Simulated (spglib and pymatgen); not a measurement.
## Ta₇Co₆: one structure

Space group R-3m, hexagonal axes (No. 166); a = 4.952 Å, b = 4.952 Å, c = 26.175 Å, α = 90.00°, β = 90.00°, γ = 120.00°

| atom | site | symmetry | x | y | z |
|---|---|---|---|---|---|
| Ta | 3a | -3m | 0.0000 | 0.0000 | 0.0000 |
| Ta | 6c | 3m | 0.0000 | 0.0000 | 0.1668 |
| Ta | 6c | 3m | 0.0000 | 0.0000 | 0.3457 |
| Ta | 6c | 3m | 0.0000 | 0.0000 | 0.4509 |
| Co | 18h | .m | 0.3411 | 0.1706 | 0.0776 |

Q: Which reflections appear in the electron diffraction pattern down [010]?

A: one of each Friedel pair, out to 0.56 1/Å (kinematic intensities, thin crystal, no double diffraction; above 0.5 % of the strongest):

| hkl | g (1/Å) | d (Å) | I (%) |
|---|---|---|---|
| 006 | 0.229 | 4.362 | 11 |
| 1 0 -2 | 0.245 | 4.075 | 1.0 |
| 1 0 -5 | 0.301 | 3.318 | 3.3 |
| 009 | 0.344 | 2.908 | 10 |
| 107 | 0.355 | 2.818 | 2.3 |
| 1 0 -8 | 0.384 | 2.601 | 4.9 |
| 1 0 10 | 0.448 | 2.234 | 81 |
| 0 0 12 | 0.458 | 2.181 | 97 |
| 2 0 -1 | 0.468 | 2.137 | 44 |
| 202 | 0.473 | 2.116 | 17 |
| 1 0 -11 | 0.481 | 2.081 | 100 |
| 2 0 -4 | 0.491 | 2.038 | 23 |
| 205 | 0.504 | 1.984 | 62 |
| 2 0 -7 | 0.538 | 1.860 | 33 |
| 1 0 13 | 0.549 | 1.823 | 7.6 |
| 208 | 0.558 | 1.793 | 11 |

Structure: Materials Project mp-1104548, relaxed with DFT. (spglib and pymatgen; tolerance 0.01 Å.)
